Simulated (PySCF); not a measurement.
Gas-phase reaction: Zn + I2 → ZnI2

Computed with PySCF and rigid-rotor harmonic-oscillator thermochemistry at 1 bar. † marks an energy on the PBE0/def2-TZVP geometry and frequencies. MP2 freezes the core. All species are closed-shell singlets. I: scalar-relativistic def2 core potential, no spin-orbit coupling. Zn: all electrons, no relativistic terms. MP2 isn't extrapolated to the basis-set limit; its ΔH°(298 K) is -311.7 kJ in def2-SVP and -153.4 kJ in def2-TZVPP. The harmonic model lacks anharmonicity and excited electronic states, which grow with temperature; levels with a mode under 35 cm⁻¹ are left out. Soft modes under 120 cm⁻¹ make the harmonic entropy rough for ZnI2.

```json
[
 {"level": "M06-2X/def2-TZVP†", "ΔE electronic, kJ": "-296", "ΔH°(298 K), kJ": "-294", "ΔS°(298 K), J/K": "-105", "ΔG°(1000 K), kJ": "-191"},
 {"level": "MP2/def2-TZVPP†", "ΔE electronic, kJ": "-155", "ΔH°(298 K), kJ": "-153", "ΔS°(298 K), J/K": "-105", "ΔG°(1000 K), kJ": "-50"},
 {"level": "PBE/def2-TZVP†", "ΔE electronic, kJ": "-255", "ΔH°(298 K), kJ": "-253", "ΔS°(298 K), J/K": "-105", "ΔG°(1000 K), kJ": "-150"},
 {"level": "PBE0/def2-SVP†", "ΔE electronic, kJ": "-309", "ΔH°(298 K), kJ": "-308", "ΔS°(298 K), J/K": "-105", "ΔG°(1000 K), kJ": "-204"},
 {"level": "LDA/def2-TZVP†", "ΔE electronic, kJ": "-289", "ΔH°(298 K), kJ": "-288", "ΔS°(298 K), J/K": "-105", "ΔG°(1000 K), kJ": "-185"},
 {"level": "ωB97M-V/def2-TZVP†", "ΔE electronic, kJ": "-282", "ΔH°(298 K), kJ": "-280", "ΔS°(298 K), J/K": "-105", "ΔG°(1000 K), kJ": "-177"},
 {"level": "ωB97X-V/def2-TZVP†", "ΔE electronic, kJ": "-296", "ΔH°(298 K), kJ": "-294", "ΔS°(298 K), J/K": "-105", "ΔG°(1000 K), kJ": "-191"}
]
```
ΔH° is lowest at PBE0/def2-SVP† and highest at MP2/def2-TZVPP†. No reference value is set beside these.
